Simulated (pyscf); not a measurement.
PySCF, gas phase, ωB97X-D3(BJ)/def2-SVP geometries.

Q: For H₃Ge–Br (SMILES [GeH3][Br]) + HS–GeH₃ (SMILES [SH][GeH3]) -> H₃Ge–S–GeH₃ (SMILES [GeH3][S][GeH3]) + HBr (SMILES Br), a four-centre exchange (singlet surface; Br–Ge, H–S broken, Ge–S, Br–H formed), PBE/def2-TZVP gives ΔE‡ = 105.0 kJ/mol and ΔE = +31.5 kJ/mol (zero: the separated reactants). In which direction and how far do r²SCAN/def2-TZVP, M06-2X/def2-TZVP, ωB97M-D3(BJ)/def2-TZVP move these?

A: r²SCAN: ΔE‡ = 108.2 kJ/mol, ΔE = +31.1 kJ/mol; M06-2X: ΔE‡ = 111.3 kJ/mol, ΔE = +36.8 kJ/mol; ωB97M-D3(BJ): ΔE‡ = 118.4 kJ/mol, ΔE = +32.1 kJ/mol. PBE's barrier lies under all of them, by 3.2 to 13.4 kJ/mol. Its reaction energy matches one of them and lies within 5.3 kJ/mol of the others. On the reactant side the descent ends in a complex (not fully relaxed), 22.0 kJ/mol under the separated species and 125.1 kJ/mol under the saddle at ωB97X-D3(BJ)/def2-TZVP. On the product side the descent ends in a complex, 22.6 kJ/mol under the separated species and 96.6 kJ/mol under the saddle at ωB97X-D3(BJ)/def2-TZVP. At ωB97X-D3(BJ)/def2-TZVP the barrier from the zero used here is 103.1 kJ/mol. One saddle was located; it need not be the lowest between these sides. Elements up to Kr have no core potential and no relativistic terms here.
